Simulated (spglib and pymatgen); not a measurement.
```
CELL_PARAMETERS angstrom
      9.84031     0.00000     0.00000
     -4.92015     8.52196     0.00000
      0.00000     0.00000     3.96419
ATOMIC_POSITIONS crystal
  Cs 0.00000 0.57162 0.50000
  Cs 0.57162 0.00000 0.50000
  Cs 0.42838 0.42838 0.50000
  Cr 0.00000 0.22399 0.00000
  Cr 0.22399 0.00000 0.00000
  Cr 0.77601 0.77601 0.00000
  F  0.15985 0.43764 0.00000
  F  0.27779 0.84015 0.00000
  F  0.56236 0.72221 0.00000
  F  0.43764 0.15985 0.00000
  F  0.84015 0.27779 0.00000
  F  0.72221 0.56236 0.00000
  F  0.83109 0.00000 0.00000
  F  0.16891 0.16891 0.00000
  F  0.00000 0.83109 0.00000
  F  0.21866 0.00000 0.50000
  F  0.78134 0.78134 0.50000
  F  0.00000 0.21866 0.50000
```

### Question
Give it as an XYZ file.

### Answer

```xyz
18
Lattice="9.8403 0.0000 0.0000 -4.9202 8.5220 0.0000 0.0000 0.0000 3.9642" Properties=species:S:1:pos:R:3 pbc="T T T"
Cs    -2.8125     4.8713     1.9821
Cs     5.6249     0.0000     1.9821
Cs     2.1077     3.6506     1.9821
Cr    -1.1021     1.9088     0.0000
Cr     2.2041     0.0000     0.0000
Cr     3.8181     6.6131     0.0000
F     -0.5803     3.7295     0.0000
F     -1.4001     7.1597     0.0000
F      1.9804     6.1546     0.0000
F      3.5200     1.3622     0.0000
F      6.9006     2.3673     0.0000
F      4.3399     4.7924     0.0000
F      8.1782     0.0000     0.0000
F      0.8311     1.4394     0.0000
F     -4.0891     7.0825     0.0000
F      2.1517     0.0000     1.9821
F      3.8443     6.6585     1.9821
F     -1.0758     1.8634     1.9821
```

Structure: Materials Project mp-27149, relaxed with DFT. Worked out with spglib and pymatgen to 0.01 Å.
